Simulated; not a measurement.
A self-consistent single point of Rb2ScCuI6 (P1, 10 atoms in the cell) with the unnamed code.

Computed with PBE (plane waves, PAW; the unnamed code).

```xyz
10
Lattice="0.0000 5.5928 5.5928 5.5928 0.0000 5.5928 5.5928 5.5928 0.0000" Properties=species:S:1:pos:R:3 pbc="T T T"
Rb     2.8032     2.6963     2.7203
Rb     8.3182     8.3413     8.4804
Cu     5.7121     5.5404     5.6433
Sc    -0.0908     0.1105     0.0323
I      2.7074     5.6193     5.5919
I      8.4712     5.6280     5.5851
I      5.5149     2.9312     5.5767
I      5.6538     8.2796     5.4844
I      5.6488     5.5814     2.7651
I      5.5961     5.6070     8.4553
```

Reference input (self-consistent single point, DFT, PBE, plane waves, default PAW files): kpoints.mp_grid.grid = 2 2 2; hamiltonian.xc = pbe; hamiltonian.pseudopotentials = {kind: paw} (the program's default PAW files); scf.occupations.method = cold; scf.occupations.width = 0.0073 Ry. This run's input differs from it in these lines:

Input for the unnamed code:
```diff
@@ -18,3 +18,3 @@
 kpoints:
-  mp_grid: { grid: [2, 2, 2] }
+  mp_grid: { grid: [3, 3, 3] }
 hamiltonian:
```

The program printed (abridged):

```
SCF iter   1: F=—  HF=-60383.127232 eV  |F-HF|=—  |Δ(HF+E_count)|=         —  Δρ=1.77e-3  dr2=8.15e-3  ethr=1.77e-3  ⟨swp⟩=9.4  Hψ=5481  notcnv=0  defer=11
all-band conjugate gradients solve this SCF's bands
preconditioner: auto → Resta (q_TF=auto, 2.369 Å⁻¹)
SCF iter   2: F=—  HF=-60383.127596 eV  |F-HF|=—  |Δ(HF+E_count)|=   3.65e-4  S|Δr|=    0.00e0  Δρ=1.35e-3  dr2=4.04e-3  ethr=5.43e-6  ⟨swp⟩=2.8  Hψ=2625  notcnv=0  defer=20
   [... lines left out ...]
SCF iter   7: F=—  HF=-60383.127067 eV  |F-HF|=—  |Δ(HF+E_count)|=   4.04e-8  S|Δr|=    0.00e0  Δρ=9.41e-6  dr2=3.54e-7  ethr=4.37e-9  ⟨swp⟩=2.0  Hψ=1678  notcnv=0  defer=20
SCF iter   8: F=—  HF=-60383.127067 eV  |F-HF|=—  |Δ(HF+E_count)|=   1.86e-7  S|Δr|=    0.00e0  Δρ=6.84e-6  dr2=1.22e-7  ethr=6.67e-11  ⟨swp⟩=13.8  Hψ=6954  notcnv=0
SCF iter   9: F=-60383.127067 eV  HF=-60383.127067 eV  |F-HF|=1.09e-9  |Δ(HF+E_count)|=   2.13e-9  S|Δr|=    0.00e0  Δρ=1.27e-6  dr2=7.44e-9  ethr=6.67e-11  ⟨swp⟩=4.6  Hψ=3977  notcnv=0
SCF 1 converged in 9 iterations: F = -60383.127067 eV  dr2 = 7.44e-9
Stability not checked (fill_not_monotonic)
Free energy (F): -60383.127067 eV
Internal energy: -60383.127067 eV  (E = F + TS)
E sigma→0 (E₀):  -60383.127067 eV
Fermi energy:    7.435250 eV
--- Forces (eV/Å), atoms counted from 1 ---
  atom   1  Rb     0.01032058     0.07651549     0.00682126
  atom   2  Rb     0.04262737     0.02325207    -0.05436661
  atom   3  Cu    -0.11736326     0.28298140     0.04852500
  atom   4  Sc     1.07062044    -0.35366659    -0.03371530
  atom   5  I      0.50920210     0.03199664    -0.02609823
   [... lines left out ...]
  atom  10  I      0.00244208     0.00342010    -0.69251970
--- Stress (GPa, compression-positive) ---
        4.592357       0.108520      -0.016292
        0.108520       2.684865      -0.003966
       -0.016292      -0.003966       3.924487
  P = ⅓ Tr σ = 3.7339 GPa (37.339 kbar)
  The stress holds the Pulay correction. Without it, at fixed plane waves, as pw.x and ABINIT print it: P = 3.7151 GPa
```

The run converged in 9 iterations. Against the reference run the free energy drops by 18.9 meV/atom, the pressure goes from 4.00 to 3.73 GPa, the largest force goes from 1.339 to 1.372 eV/Å and the gap on the mesh goes from 1.521 to 1.733 eV.

The starting cell was generated: these elements placed on a structure prototype, without a prior relaxation; it need not be a known phase or ordering of this composition. Its atoms were displaced at random. Spin-orbit coupling is off. With a pressure of about 4 GPa the cell is away from its equilibrium volume at this level. Forces in this geometry exceed 1 eV/Å. The unnamed code's pressure includes its estimate of the finite-basis (Pulay) stress. Another mesh or the band path of this cell gives a smaller gap, so this value is not converged in the mesh.

Cost on one core of a shared machine: roughly 30 s.
